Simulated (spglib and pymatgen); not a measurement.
# ZrRh in Cmcm

Space group Cmcm (No. 63); a = 3.428 Å, b = 19.643 Å, c = 4.299 Å, α = 90.00°, β = 90.00°, γ = 90.00°

| atom | site | symmetry | x | y | z |
|---|---|---|---|---|---|
| Zr | 4c | m2m | 0.0000 | 0.4383 | 0.2500 |
| Zr | 4c | m2m | 0.0000 | 0.6950 | 0.2500 |
| Rh | 4c | m2m | 0.0000 | 0.0564 | 0.2500 |
| Rh | 4c | m2m | 0.0000 | 0.1680 | 0.7500 |

Question: Describe the stacking of atomic layers parallel to (100) and the surface mesh of an ideal cut.

Answer: Surface mesh 4.299 Å × 19.643 Å, angle 90.0°, area 84.46 Å². The stacking repeats (up to a lateral shift) every 1.714 Å. Layers (atoms within 0.1 Å grouped), per mesh:

```csv
layer,height (Å),atoms,gap to next (Å)
1,0.00,Rh4 Zr4,1.71
```

The structure is the DFT-relaxed one (GGA, GGA+U or r2SCAN) of Materials Project entry mp-567181. (spglib and pymatgen; tolerance 0.01 Å.)
